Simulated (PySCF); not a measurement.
Gas-phase reaction: GaCl3 + 2 GaH3 ⇌ 3 GaCl + 3 H2

Energies from PySCF, thermal terms from the rigid-rotor harmonic-oscillator model, ideal gas at 1 bar. † marks an energy on the PBE0/def2-TZVP geometry and frequencies; other levels use their own. CCSD(T) freezes the core. 6-31G* has spherical d functions here. All species are closed-shell singlets. Ga: all electrons, no relativistic terms. GaH3: computed as isolated molecules; such fragments, hydroxides, amides, oligomers or adducts are transient or little studied in the gas. CCSD(T) isn't extrapolated to the basis-set limit.

BLYP/def2-TZVP† gives ΔH°(298 K) = -156 kJ.

Task: What do HF/6-31G*, ωB97M-V/def2-TZVP†, CCSD(T)/def2-SVP† give?

Result: HF/6-31G*: -8 kJ; ωB97M-V/def2-TZVP†: -37 kJ; CCSD(T)/def2-SVP†: 16 kJ. For scale, ΔH°(298 K) is -156 kJ at this level, -37 kJ at ωB97M-V/def2-TZVP†, and runs from -156 to 52 kJ over the 20 levels computed.
